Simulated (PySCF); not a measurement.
B(H)(NCO)(OH) (CH2BNO2), SMILES O=C=NBO. Coordinates come from a B3LYP-D3(BJ)/def2-SVP optimisation. Other conformers were not sampled.

Computed equilibrium geometry at B3LYP-D3(BJ)/def2-SVP (PySCF confirms it by a frequency run) as bond lengths and angles, and its point group (one conformer of several):
point group Cs.
Atoms: B1 H2 N3 C4 O5 O6 H7. Bonds (Å): B1–H2 1.203, B1–N3 1.435, B1–O6 1.348, N3–C4 1.204, C4–O5 1.169, O6–H7 0.968. Angles (°): H2–B1–N3 121.3, H2–B1–O6 118.0, N3–B1–O6 120.8, B1–N3–C4 155.2, N3–C4–O5 176.4, B1–O6–H7 113.2.
